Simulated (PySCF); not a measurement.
Gas-phase reaction: 2 LiH + O2 = 2 LiOH

Method: PySCF energies (xtb for GFN2) plus ideal-gas RRHO corrections (1 bar). 'Table' is the NASA 1993 thermochemical table (part measured, part estimated). † marks an energy on the PBE0/def2-TZVP geometry and frequencies; other levels use their own. MP2 and CCSD(T) freeze the core. 6-31G* has spherical d functions here. Open shells (unrestricted): O2 (multiplicity 3); the rest are closed-shell singlets. GFN2 has no spin-polarisation term. B3LYP is the form with VWN-RPA correlation. For Li the outer core is correlated in a valence basis, which is rough. MP2 isn't extrapolated to the basis-set limit. CCSD(T) isn't extrapolated to the basis-set limit. The table's entry may be an old estimate for LiH, LiOH (not checked at source).

```
level                ΔH°(298 K), kJ
-------------------  --------------
table                        -749.9
B3LYP/6-31G*                      …
B3LYP/def2-TZVP†                  …
CCSD(T)/def2-TZVPP†          -716.0
GFN2-xTB                          …
HF/6-31G*                    -562.7
MP2/def2-SVP†                     …
PBE/def2-SVP                 -645.1
PBE0/def2-QZVP†              -706.4
LDA/def2-TZVP†               -743.1
ωB97X-V/def2-TZVP†           -684.6
```

Problem. Fill in the missing entries.

Solution. 
- B3LYP/6-31G*, ΔH°(298 K), kJ: -630.2
- B3LYP/def2-TZVP†, ΔH°(298 K), kJ: -699.6
- GFN2-xTB, ΔH°(298 K), kJ: -660.8
- MP2/def2-SVP†, ΔH°(298 K), kJ: -698.0
